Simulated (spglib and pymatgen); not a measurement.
Here is the system:

```xyz
17
Lattice="7.3488 0.0000 0.0000 -2.4733 8.7621 0.0000 -1.1567 -3.3828 8.5351" Properties=species:S:1:pos:R:3 pbc="T T T"
Tb     6.3012     2.2812     0.7793
Tb    -2.5824     3.0980     7.7558
Tb     1.5698     4.7678     6.9672
Tb     2.1490     0.6114     1.5679
Tb    -0.0584    -2.1205     6.3979
Tb     3.7771     7.4997     2.1372
Ir     0.0000     0.0000     0.0000
Br     2.5341    -1.5147     7.8164
Br     1.1846     6.8939     0.7187
Br     2.5736     6.1752     4.6013
Br     1.1452    -0.7960     3.9338
Br    -1.2268     0.4665     7.0491
Br     4.9455     4.9128     1.4860
Br    -1.0633     4.2729     5.5299
Br     4.7821     1.1063     3.0052
Br     2.5544     2.2704     6.1786
Br     1.1644     3.1088     2.3565
```

**Question.** Find the space group, the conventional cell and the occupied Wyckoff positions.

**Answer.** Triclinic, point group -1, Pearson symbol aP17; the primitive cell holds 17 atoms. Sites, in one of the equivalent choices of origin:

Space group P-1 (No. 2); a = 7.349 Å, b = 9.104 Å, c = 9.254 Å, α = 108.53°, β = 97.18°, γ = 105.76°

```csv
atom,site,symmetry,x,y,z
Tb,2i,1,0.9713,0.2956,0.0913
Tb,2i,1,0.3687,0.1407,0.1837
Tb,2i,1,0.1260,0.0474,0.7496
Ir,1a,-1,0.0000,0.0000,0.0000
Br,2i,1,0.4502,0.8193,0.0842
Br,2i,1,0.2577,0.0871,0.4609
Br,2i,1,0.0883,0.3721,0.8259
Br,2i,1,0.7944,0.2622,0.3521
Br,2i,1,0.3572,0.4614,0.2761
```

The structure is the DFT-relaxed one (GGA, GGA+U or r2SCAN) of Materials Project entry mp-1189524. Worked out with spglib and pymatgen to 0.01 Å.
